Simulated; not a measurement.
Potential energy curve for NaH, singlet.

Level of theory: full CI/cc-pVQZ, frozen core.

### Question
Relative to R = 1.95 Å, what are the energies at R = 2.37, 4.21, 5.18, 5.63 Å?

### Answer
10.6 mEh at 2.37 Å, 65.8 mEh at 4.21 Å, 70.4 mEh at 5.18 Å, 70.9 mEh at 5.63 Å.
